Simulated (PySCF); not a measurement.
Gas-phase reaction: 2 GeBr₂ + 3 GeHCl₃ ⇌ 3 GeHCl + 2 GeCl₃ + 2 Br₂

Computed with PySCF and rigid-rotor harmonic-oscillator thermochemistry at 1 bar. † marks an energy on the PBE0/def2-TZVP geometry and frequencies; other levels use their own. 6-31G* has spherical d functions here. Open shells (unrestricted): GeCl₃ (multiplicity 2); the rest are closed-shell singlets. B3LYP is the form with VWN-RPA correlation. Br, Ge: all electrons, no relativistic terms. GeHCl, GeCl₃: computed as isolated molecules; such fragments, hydroxides, amides, oligomers or adducts are transient or little studied in the gas. The harmonic model lacks anharmonicity and excited electronic states, which grow with temperature; levels with a mode under 35 cm⁻¹ are left out. Soft modes under 120 cm⁻¹ make the harmonic entropy rough for GeBr₂.

```csv
level,"ΔE electronic, kJ","ΔH°(298 K), kJ","ΔS°(298 K), J/K","ΔG°(1400 K), kJ"
B3LYP/6-31G*,888,867,331,418
M06-2X/def2-TZVP†,987,966,329,520
PBE/def2-SVP,931,911,331,462
PBE0/def2-SVP†,987,966,329,520
PBE0/def2-TZVP,966,945,329,499
```
ΔH° is lowest at B3LYP/6-31G* and highest at PBE0/def2-SVP†. No reference value is set beside these.
